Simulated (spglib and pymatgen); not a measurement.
Nd3SbO7: one structure

Space group Cmcm (No. 63); a = 10.9294 Å, b = 7.5434 Å, c = 7.6628 Å, α = β = γ = 90.00°

```
atom  site  symmetry       x       y       z
----  ----  --------  ------  ------  ------
Nd      4a     2/m..  0.0000  0.0000  0.0000
Nd      8g       ..m  0.2269  0.2933  0.2500
Sb      4b     2/m..  0.0000  0.5000  0.0000
O      16h         1  0.3741  0.1859  0.0344
O       8g       ..m  0.1318  0.0209  0.2500
O       4c       m2m  0.0000  0.4208  0.2500
```

Q: Treat the ions as point charges Nd +3, Sb +5, O -2: what are the Madelung potentials and the lattice sum per formula unit?

A: Ewald energy -421.88 eV per Nd3SbO7 (-40705 kJ/mol). Potentials: Nd (4a) -30.28 V, Nd (8g) -30.22 V, Sb (4b) -50.85 V, O (16h) 22.84 V, O (8g) 20.06 V, O (4c) 27.19 V (zero of potential: the cell average). This is the point-charge term alone, without repulsion, polarisation or covalency.

Coordinates from mp-754269 of the Materials Project (computed, not measured). Analysis: spglib and pymatgen, 0.01 Å.
